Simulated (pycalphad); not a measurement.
## Phase fractions of Zn-37.9Al (at.%)

Computed with pycalphad from the COST 507 light-alloy database (1999), at 1 atm. The database dates from 1999; later assessments differ in places, in temperatures and in the compounds included. Phase fractions are per mole of atoms. Kinetics are ignored, which matters at the lower temperatures.

```tsv
T (°C)	LIQUID	FCC_A1	HCP_ZN
527	1.000	-	-
477	0.937	0.063	-
427	0.417	0.583	-
377	-	1.000	-
327	-	1.000	-
277	-	0.430	0.570
227	-	0.405	0.595
177	-	?	?
127	-	?	?
77	-	0.384	0.616
```

Question: Some entries are withheld; supply them.

Answer: 
- 177, FCC_A1: 0.394
- 177, HCP_ZN: 0.606
- 127, FCC_A1: 0.388
- 127, HCP_ZN: 0.612

FCC_A1 is fcc; HCP_ZN is hcp (Zn).
